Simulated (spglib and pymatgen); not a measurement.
# K4BeAs2 in R-3m

Space group R-3m, hexagonal axes (No. 166); a = b = 5.683 Å, c = 25.832 Å, α = β = 90.00°, γ = 120.00°

```
atom  site  symmetry       x       y       z
----  ----  --------  ------  ------  ------
K       6c        3m  0.0000  0.0000  0.3762
K       6c        3m  0.0000  0.0000  0.2086
Be      3a       -3m  0.0000  0.0000  0.0000
As      6c        3m  0.0000  0.0000  0.0802
```

Question: Generate every atomic position in the conventional cell.

Answer: 21 atoms, in fractional coordinates:

| atom | x | y | z |
|---|---|---|---|
| K | 0.0000 | 0.0000 | 0.3762 |
| K | 0.0000 | 0.0000 | 0.6238 |
| K | 0.3333 | 0.6667 | 0.0429 |
| K | 0.3333 | 0.6667 | 0.2905 |
| K | 0.6667 | 0.3333 | 0.7095 |
| K | 0.6667 | 0.3333 | 0.9571 |
| K | 0.0000 | 0.0000 | 0.2086 |
| K | 0.0000 | 0.0000 | 0.7914 |
| K | 0.3333 | 0.6667 | 0.4581 |
| K | 0.3333 | 0.6667 | 0.8753 |
| K | 0.6667 | 0.3333 | 0.1247 |
| K | 0.6667 | 0.3333 | 0.5419 |
| Be | 0.0000 | 0.0000 | 0.0000 |
| Be | 0.3333 | 0.6667 | 0.6667 |
| Be | 0.6667 | 0.3333 | 0.3333 |
| As | 0.0000 | 0.0000 | 0.0802 |
| As | 0.0000 | 0.0000 | 0.9198 |
| As | 0.3333 | 0.6667 | 0.5865 |
| As | 0.3333 | 0.6667 | 0.7469 |
| As | 0.6667 | 0.3333 | 0.2531 |
| As | 0.6667 | 0.3333 | 0.4135 |

Coordinates from mp-29584 of the Materials Project (computed, not measured). Analysis: spglib and pymatgen, 0.01 Å.
